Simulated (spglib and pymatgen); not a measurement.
```yaml
crystal:
  lattice:
    - [9.34383, -1.78486, 0.00000]
    - [9.34383, 1.78486, 0.00000]
    - [-9.34323, 0.00000, 9.56949]
  atoms:
    - { symbol: Sc, position: [0.00000, 0.00000, 0.00000] }
    - { symbol: Sc, position: [0.48785, 0.48785, 0.65371] }
    - { symbol: Sc, position: [0.51215, 0.51215, 0.34629] }
    - { symbol: Sc, position: [0.88243, 0.88243, 0.37660] }
    - { symbol: Sc, position: [0.11757, 0.11757, 0.62340] }
    - { symbol: Cl, position: [0.30894, 0.30894, 0.42866] }
    - { symbol: Cl, position: [0.69106, 0.69106, 0.57134] }
    - { symbol: Cl, position: [0.63265, 0.63265, 0.11290] }
    - { symbol: Cl, position: [0.36735, 0.36735, 0.88710] }
    - { symbol: Cl, position: [0.32787, 0.32787, 0.19007] }
    - { symbol: Cl, position: [0.67213, 0.67213, 0.80993] }
    - { symbol: Cl, position: [0.02418, 0.02418, 0.21641] }
    - { symbol: Cl, position: [0.97582, 0.97582, 0.78359] }
```

Question: Give the reciprocal lattice vectors (with 2π) and the volume of the Brillouin zone.

Answer: rows in 1/Å:
```
 0.3362  -1.7601   0.3283
 0.3362   1.7601   0.3283
 0.0000   0.0000   0.6566
```

Zone volume 0.7771 Å⁻³.

Question: How many irreducible k-points remain of a Γ-centred 14×14×6 mesh, with time reversal?

Answer: 324 of 1176.

The structure is the DFT-relaxed one (GGA, GGA+U or r2SCAN) of Materials Project entry mp-542449. Worked out with spglib and pymatgen to 0.01 Å.
